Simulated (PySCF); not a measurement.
H₄Si₂, charge +1, multiplicity 2. Atoms are numbered in the order given.

```xyz
6

Si     0.0000     0.0000    -1.1174
Si     0.0000     0.0000     1.1174
H      0.0000    -1.2766    -1.8534
H      0.0000     1.2766    -1.8534
H      0.0000     1.2766     1.8534
H      0.0000    -1.2766     1.8534
```
Charge +1, spin multiplicity 2.

The structure is a stationary point at PBE0-D3(BJ)/def2-TZVP. The multiplicity is an assumed one; other spin states were not compared.

Level of theory: CAM-B3LYP/def2-TZVPD in PySCF.

Mulliken values depend strongly on the basis, most of all with diffuse functions as here. ESP charges are fitted to the potential on shells at 1.4 to 2.0 van der Waals radii. Atomic charges (e):

| atom | ESP fit | meta-Löwdin | Mulliken spin |
|---|---|---|---|
| Si1 | 0.37 | [?] | 0.51 |
| Si2 | 0.37 | [?] | 0.51 |
| H3 | 0.06 | [?] | 0.00 |
| H4 | 0.06 | [?] | 0.00 |
| H5 | 0.06 | [?] | 0.00 |
| H6 | 0.06 | [?] | 0.00 |

### Question
Complete the blanks. (An estimate is asked for; the answer gives what the named calculation found.)

### Answer

- Si1, meta-Löwdin: 0.48
- Si2, meta-Löwdin: 0.48
- H3, meta-Löwdin: 0.01
- H4, meta-Löwdin: 0.01
- H5, meta-Löwdin: 0.01
- H6, meta-Löwdin: 0.01
